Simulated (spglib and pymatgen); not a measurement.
Film: CoH, Fm-3m (No. 225), a = b = c = 3.6859 Å, α = β = γ = 90.00°.

Substrate: Ge, Fd-3m, origin choice 1 (No. 227), a = b = c = 5.6749 Å, α = β = γ = 90.00°; face (001).

Task: How well do low-index faces of CoH match Ge (001)? Give a small common cell within about 3 % in length and 1 % in angle.

Result: Several could match; the one computed here: lattice matching after Zur and McGill, cells up to 250 Å², about 3 % in length and 1 % in angle, strain as put on the film; geometry alone, chemistry at the interface ignored.

```json
[
 {"film face": "(001)", "film meshes": "5", "substrate meshes": "2", "area (Å²)": "32.2", "side 1 (Å)": "5.67", "side 2 (Å)": "5.67", "angle (°)": "90.0", "strain 1 (%)": "-2.6", "strain 2 (%)": "-2.6"},
 {"film face": "(110)", "film meshes": "20", "substrate meshes": "12", "area (Å²)": "193.2", "side 1 (Å)": "8.97", "side 2 (Å)": "21.61", "angle (°)": "85.2", "strain 1 (%)": "-0.6", "strain 2 (%)": "+1.3"},
 {"film face": "(111)", "film meshes": "21", "substrate meshes": "8", "area (Å²)": "128.8", "side 1 (Å)": "8.03", "side 2 (Å)": "16.54", "angle (°)": "76.0", "strain 1 (%)": "+2.6", "strain 2 (%)": "+1.6"},
 {"film face": "(211)", "film meshes": "10", "substrate meshes": "10", "area (Å²)": "161.0", "side 1 (Å)": "8.03", "side 2 (Å)": "20.06", "angle (°)": "90.0", "strain 1 (%)": "-2.6", "strain 2 (%)": "-0.6"}
]
```

Ge: Structure: Materials Project mp-32, relaxed with DFT.

The structure is the DFT-relaxed one (GGA, GGA+U or r2SCAN) of Materials Project entry mp-1206874. Worked out with spglib and pymatgen to 0.01 Å.
